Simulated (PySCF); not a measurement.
Gas-phase reaction: 3 HCHO (formaldehyde) + CH₂NH + 2 C₂H₂ (acetylene) ⇌ 3 CH₂CO (ketene) + (CH₃)₂NH

Computed with PySCF and rigid-rotor harmonic-oscillator thermochemistry at 1 bar. † marks an energy on the PBE0/def2-TZVP geometry and frequencies; other levels use their own. MP2 freezes the core. All species are closed-shell singlets. CH₂NH: computed as isolated molecules; such fragments, hydroxides, amides, oligomers or adducts are transient or little studied in the gas. MP2 isn't extrapolated to the basis-set limit.

PBE0/def2-TZVP gives ΔH°(298 K) = -482 kJ.

Question: What do MP2/def2-SVP†, PBE0/def2-SVP†, MP2/def2-TZVPP† give?

Answer: MP2/def2-SVP†: -410 kJ; PBE0/def2-SVP†: -513 kJ; MP2/def2-TZVPP†: -402 kJ. For scale, ΔH°(298 K) is -482 kJ at this level, -427 kJ at ωB97M-V/def2-TZVP†, and runs from -597 to -348 kJ over the 20 levels computed († marks an energy on the PBE0/def2-TZVP geometry).
